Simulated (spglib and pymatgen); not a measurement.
## SbO2F structure problem

Consider the following.

```xyz
8
Lattice="4.2964 -2.5725 0.0000 4.2964 2.5725 0.0000 -3.0904 0.0000 4.5024" Properties=species:S:1:pos:R:3 pbc="T T T"
Sb     1.9253    -1.4443     3.8236
Sb     3.4705     1.4443     1.5725
O      0.6742    -0.5979     2.6397
O      2.2194     0.5979     0.3885
O      2.1083     2.1640     2.7000
O      3.6535    -2.1640     0.4488
F      3.2888    -0.2885     2.7065
F      4.8339     0.2885     0.4553
```

Q: Reduce this cell to its standard setting and name the space group.

A: Monoclinic, point group m, Pearson symbol mS16; the primitive cell holds 8 atoms. Sites, in one of the equivalent choices of origin:

Space group Cc (No. 9); a = 8.593 Å, b = 5.145 Å, c = 5.461 Å, α = 90.00°, β = 124.47°, γ = 90.00°

```tsv
atom	site	symmetry	x	y	z
Sb	4a	1	0.0295	0.2193	0.8492
O	4a	1	0.2893	0.1162	0.0863
O	4a	1	0.4610	0.5794	0.0997
F	4a	1	0.0989	0.5561	0.1011
```

The structure is the DFT-relaxed one (GGA, GGA+U or r2SCAN) of Materials Project entry mp-752561. By spglib and pymatgen, symprec 0.01 Å.
